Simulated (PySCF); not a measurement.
Gas-phase reaction: 3 Si2O2 + 4 FO ⇌ 2 SiOF2 + 4 SiO2

Energies from PySCF, thermal terms from the rigid-rotor harmonic-oscillator model, ideal gas at 1 bar. † marks an energy on the PBE0/def2-TZVP geometry and frequencies; other levels use their own. CCSD(T) freezes the core. 6-31G* has spherical d functions here. Open shells (unrestricted): FO (multiplicity 2, electronic degeneracy 4); the rest are closed-shell singlets. Spin-orbit splitting is ignored; it lowers the true energy and changes the entropy of FO. B3LYP is the form with VWN-RPA correlation. Si2O2, SiOF2: computed as isolated molecules; such fragments, hydroxides, amides, oligomers or adducts are transient or little studied in the gas. CCSD(T) isn't extrapolated to the basis-set limit; its ΔH°(298 K) is -1854.6 kJ in def2-SVP and -2049.5 kJ in def2-TZVPP. The harmonic model lacks anharmonicity and excited electronic states, which grow with temperature; levels with a mode under 35 cm⁻¹ are left out. Warning, large T1 diagnostic: SiO2 (CCSD(T)/def2-SVP†).

ΔH° and ΔS° at 298 K: B3LYP/6-31G* -1776 kJ, -198 J/K; B3LYP/def2-TZVP† -1995 kJ, -200 J/K; CCSD(T)/def2-SVP† -1855 kJ, -200 J/K; HF/6-31G* -1441 kJ, -204 J/K; HF/def2-TZVP† -1617 kJ, -200 J/K; M06-2X/def2-TZVP† -1986 kJ, -200 J/K.

**Question.** With the heat capacities included, give log10 K (1 bar) at 600, 1000, 1200, 1600, 2500 K from B3LYP/6-31G*, B3LYP/def2-TZVP†, CCSD(T)/def2-SVP†, HF/6-31G*, HF/def2-TZVP†, M06-2X/def2-TZVP†.

**Answer.** 
```csv
T (K),B3LYP/6-31G*,B3LYP/def2-TZVP†,CCSD(T)/def2-SVP†,HF/6-31G*,HF/def2-TZVP†,M06-2X/def2-TZVP†
600,144.2,163.3,151.0,114.8,130.3,162.4
1000,82.4,93.8,86.5,64.6,74.1,93.3
1200,67.0,76.5,70.3,52.0,60.0,76.0
1600,47.7,54.8,50.2,36.4,42.5,54.5
2500,27.0,31.5,28.6,19.6,23.6,31.3
```
